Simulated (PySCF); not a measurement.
Gas-phase reaction: ZrCl3OH + H2O2 → ZrCl2(OH)2 + O + HCl

Computed with PySCF and rigid-rotor harmonic-oscillator thermochemistry at 1 bar. † marks an energy on the PBE0/def2-TZVP geometry and frequencies. CCSD(T) freezes the core. Open shells (unrestricted): O (multiplicity 3); the rest are closed-shell singlets. Spin-orbit splitting is ignored; it lowers the true energy and changes the entropy of O. Zr: scalar-relativistic def2 core potential, no spin-orbit coupling. ZrCl3OH, ZrCl2(OH)2: computed as isolated molecules; such fragments, hydroxides, amides, oligomers or adducts are transient or little studied in the gas. CCSD(T) isn't extrapolated to the basis-set limit.

ωB97M-V/def2-TZVP† gives ΔH°(298 K) = 163 kJ.

### Question
What do PBE0/def2-SVP†, CCSD(T)/def2-TZVPP†, PBE0/def2-QZVP† give?

### Answer
PBE0/def2-SVP†: 163 kJ; CCSD(T)/def2-TZVPP†: 141 kJ; PBE0/def2-QZVP†: 165 kJ. For scale, ΔH°(298 K) is 163 kJ at this level, 163 kJ at ωB97X-V/def2-TZVP†, and runs from -79 to 615 kJ over the 18 levels computed.
